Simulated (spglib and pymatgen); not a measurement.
```cif
data_CAlY3
_chemical_formula_sum 'Y3 Al1 C1'
_space_group_name_H-M_alt 'Pm-3m'
_space_group_IT_number 221
_space_group_name_Hall '-P 4 2 3'
_cell_length_a 4.88639
_cell_length_b 4.88639
_cell_length_c 4.88639
_cell_angle_alpha 90.000
_cell_angle_beta 90.000
_cell_angle_gamma 90.000
loop_
_atom_site_label
_atom_site_type_symbol
_atom_site_symmetry_multiplicity
_atom_site_Wyckoff_symbol
_atom_site_fract_x
_atom_site_fract_y
_atom_site_fract_z
_atom_site_occupancy
Y1 Y 3 c 0.00000 0.50000 0.50000 1
Al1 Al 1 a 0.00000 0.00000 0.00000 1
C1 C 1 b 0.50000 0.50000 0.50000 1
```

**Question.** What layers does a cut along (001) meet, and what is the surface unit cell?

**Answer.** Surface mesh 4.886 Å × 4.886 Å, angle 90.0°, area 23.88 Å². The stacking repeats (up to a lateral shift) every 4.886 Å. Layers (atoms within 0.1 Å grouped), per mesh:

```csv
layer,height (Å),atoms,gap to next (Å)
1,0.00,C Y2,2.44
2,2.44,Al Y,2.44
```

Coordinates from mp-4448 of the Materials Project (computed, not measured). By spglib and pymatgen, symprec 0.01 Å.
